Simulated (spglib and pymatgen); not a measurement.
# Nb3WSe8 in Cm

Space group Cm (No. 8); a = 13.4972 Å, b = 3.4482 Å, c = 11.9565 Å, α = 90.00°, β = 98.54°, γ = 90.00°

```json
[
 {"atom": "Nb", "site": "2a", "symmetry": "m", "x": "0.0006", "y": "0.0000", "z": "0.9953"},
 {"atom": "Nb", "site": "2a", "symmetry": "m", "x": "0.4999", "y": "0.0000", "z": "0.2502"},
 {"atom": "Nb", "site": "2a", "symmetry": "m", "x": "0.4998", "y": "0.5000", "z": "0.5091"},
 {"atom": "W", "site": "2a", "symmetry": "m", "x": "0.0003", "y": "0.5000", "z": "0.7453"},
 {"atom": "Se", "site": "2a", "symmetry": "m", "x": "0.3730", "y": "0.0000", "z": "0.5663"},
 {"atom": "Se", "site": "2a", "symmetry": "m", "x": "0.3778", "y": "0.5000", "z": "0.8069"},
 {"atom": "Se", "site": "2a", "symmetry": "m", "x": "0.3751", "y": "0.0000", "z": "0.0605"},
 {"atom": "Se", "site": "2a", "symmetry": "m", "x": "0.3750", "y": "0.5000", "z": "0.3160"},
 {"atom": "Se", "site": "2a", "symmetry": "m", "x": "0.1247", "y": "0.0000", "z": "0.3580"},
 {"atom": "Se", "site": "2a", "symmetry": "m", "x": "0.1269", "y": "0.5000", "z": "0.6084"},
 {"atom": "Se", "site": "2a", "symmetry": "m", "x": "0.1232", "y": "0.0000", "z": "0.8476"},
 {"atom": "Se", "site": "2a", "symmetry": "m", "x": "0.1258", "y": "0.5000", "z": "0.1033"}
]
```

### Question
Expand the sites to the full conventional cell.

### Answer
24 atoms, in fractional coordinates:

```
atom       x       y       z
----  ------  ------  ------
Nb    0.0006  0.0000  0.9953
Nb    0.5006  0.5000  0.9953
Nb    0.4999  0.0000  0.2502
Nb    0.9999  0.5000  0.2502
Nb    0.4998  0.5000  0.5091
Nb    0.9998  0.0000  0.5091
W     0.0003  0.5000  0.7453
W     0.5003  0.0000  0.7453
Se    0.3730  0.0000  0.5663
Se    0.8730  0.5000  0.5663
Se    0.3778  0.5000  0.8069
Se    0.8778  0.0000  0.8069
Se    0.3750  0.0000  0.0605
Se    0.8750  0.5000  0.0605
Se    0.3750  0.5000  0.3160
Se    0.8750  0.0000  0.3160
Se    0.1247  0.0000  0.3580
Se    0.6247  0.5000  0.3580
Se    0.1269  0.5000  0.6084
Se    0.6269  0.0000  0.6084
Se    0.1232  0.0000  0.8476
Se    0.6232  0.5000  0.8476
Se    0.1258  0.5000  0.1033
Se    0.6258  0.0000  0.1033
```

Structure: Materials Project mp-1220503, relaxed with DFT. Analysis: spglib and pymatgen, 0.01 Å.
